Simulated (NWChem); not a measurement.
Molecule: C3H4BrF; SMILES FC1(Br)CC1

Results from NWChem. Pople sets run with spherical d functions. Coordinates come from a PBE0/def2-SVP optimisation. Level: M05-2X/6-31G* with COSMO at NWChem's default radii, gas-phase geometry; rows give the dielectric constant.

| dielectric constant | electrostatic solvation energy (kcal/mol) | dipole in solution (D) |
|---|---|---|
| 2.4 | -1.8 | 2.66 |
| 3.9 | -2.3 | 2.77 |
| 4.8 | -2.5 | 2.80 |
| 37.5 | -3.2 | 2.94 |
| 78.4 | -3.2 | 2.95 |
